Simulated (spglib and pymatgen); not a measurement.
# Rh₂Se₃: one structure

```
CELL_PARAMETERS angstrom
      8.95870     0.00000     0.00000
      0.00000     6.33475     0.00000
      0.00000     0.00000     6.46889
ATOMIC_POSITIONS crystal
  Rh 0.10666 0.74807 0.53318
  Rh 0.89334 0.25193 0.46682
  Rh 0.39334 0.75193 0.03318
  Rh 0.60666 0.24807 0.96682
  Rh 0.60666 0.75193 0.46682
  Rh 0.39334 0.24807 0.53318
  Rh 0.89334 0.74807 0.96682
  Rh 0.10666 0.25193 0.03318
  Se 0.15124 0.60973 0.89456
  Se 0.84876 0.39027 0.10544
  Se 0.34876 0.89027 0.39456
  Se 0.65124 0.10973 0.60544
  Se 0.65124 0.89027 0.10544
  Se 0.34876 0.10973 0.89456
  Se 0.84876 0.60973 0.60544
  Se 0.15124 0.39027 0.39456
  Se 0.00000 0.04666 0.75000
  Se 0.00000 0.95334 0.25000
  Se 0.50000 0.45334 0.25000
  Se 0.50000 0.54666 0.75000
```

Problem. Reduce this cell to its standard setting and name the space group.

Solution. Orthorhombic, point group mmm, Pearson symbol oP20; the primitive cell holds 20 atoms. Sites, in one of the equivalent choices of origin:

Space group Pbcn (No. 60); a = 8.959 Å, b = 6.335 Å, c = 6.469 Å, α = 90.00°, β = 90.00°, γ = 90.00°

```csv
atom,site,symmetry,x,y,z
Rh,8d,1,0.1067,0.2519,0.0332
Se,8d,1,0.1512,0.3903,0.3946
Se,4c,.2.,0.0000,0.0467,0.7500
```

Coordinates from mp-1105666 of the Materials Project (computed, not measured). (spglib and pymatgen; tolerance 0.01 Å.)
